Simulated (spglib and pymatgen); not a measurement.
Space group P4₂/mnm (No. 136); a = b = 6.702 Å, c = 11.675 Å, α = β = γ = 90.00°

```tsv
atom	site	symmetry	x	y	z
K	4d	-4..	0.0000	0.5000	0.2500
K	4e	2.mm	0.0000	0.0000	0.2207
Rb	4f	m.2m	0.3120	0.3120	0.0000
Co	4g	m.2m	0.2943	0.2943	0.5000
O	2a	m.mm	0.0000	0.0000	0.0000
O	8j	..m	0.2183	0.2183	0.3588
```

Treat the ions as point charges K +1, Rb +1, Co +2, O -2: what are the Madelung potentials and the lattice sum per formula unit?

Ewald energy -175.77 eV per K4Rb2Co2O5 (-16959 kJ/mol). Potentials: K (4d) -9.94 V, K (4e) -11.07 V, Rb (4f) -6.98 V, Co (4g) -24.83 V, O (2a) 20.76 V, O (8j) 19.34 V (zero of potential: the cell average). This is the point-charge term alone, without repulsion, polarisation or covalency.

The structure is the DFT-relaxed one (GGA, GGA+U or r2SCAN) of Materials Project entry mp-17522. By spglib and pymatgen, symprec 0.01 Å.
